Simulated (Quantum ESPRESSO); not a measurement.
```xyz
10
Lattice="0.0000 5.6294 5.6294 5.6294 0.0000 5.6294 5.6294 5.6294 0.0000" Properties=species:S:1:pos:R:3 pbc="T T T"
Cs     8.4441     8.4441     8.4441
Cs     2.8147     2.8147     2.8147
Li     5.6294     5.6294     5.6294
Sb     0.0000     0.0000     0.0000
Br     2.8275     5.6294     5.6294
Br     8.4312     5.6294     5.6294
Br     5.6294     2.8275     5.6294
Br     5.6294     8.4312     5.6294
Br     5.6294     5.6294     2.8275
Br     5.6294     5.6294     8.4312
```
The cell comes from the Materials Project (a computed structure). It is Cs2LiSbBr6 in Fm-3m; whether this form has been observed was not checked. Stability against distortions was not tested.

A lattice sum over point charges, one formal value an element (Cs +1, Li +1, Sb +3, Br -1), with no Sternheimer factor, costs far less than a self-consistent run. Taken along the main axis of each site's self-consistent tensor, it gives:

```
site                          V along that axis, point charges (a.u.)
----------------------------  ---------------------------------------
Br (atoms 5, 6, 7, 8, 9, 10)                                    0.035
```

Q: How do the values of the PAW reconstruction of the field gradient on a scalar-relativistic PBE ground state (a modified build of Quantum ESPRESSO, JTH datasets) compare?

A: 
| site | Vzz, PAW (a.u.) | PAW over point charges |
|---|---|---|
| Br | 2.730 | 78 |
  Cores are frozen. Against all-electron runs on small test molecules, this scheme's |Vzz| missed by −5 % on Br.
